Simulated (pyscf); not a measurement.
Elementary routes open to H₃C–NH–CH₃ + H atom (H•) in the gas phase (doublet surface):
A. H₃C–N•–CH₃ + hydrogen (H₂) (H–N broken; H–H formed)
B. methane (CH₄) + H₃C–NH• (C–N broken; C–H formed)
C. methylamine (H₃C–NH₂) + methyl (CH₃•) (C–N broken; H–N formed)

PySCF, gas phase, ωB97X-D3(BJ)/def2-SVP geometries.

**Question.** Rank the routes by free-energy barrier at 600 K, lowest first, for ωB97M-D3(BJ)/def2-TZVP energies (ideal gas, 1 atm, RRHO with modes under 100 cm⁻¹ raised to 100, one conformer, R ln 2 for chiral ones without a mode under 150 cm⁻¹).

**Answer.** A (0.80 eV), C (1.61 eV), B (2.01 eV)

Route A is the fastest of these, ahead of the next by 0.81 eV. The most stable products are those of B (ΔG = -1.30 eV), whose barrier is 1.21 eV higher: the kinetic and the thermodynamic product differ. At 1200 K A is still the fastest. Only these routes are compared; each barrier is that of the saddle found, and lower ones may exist.
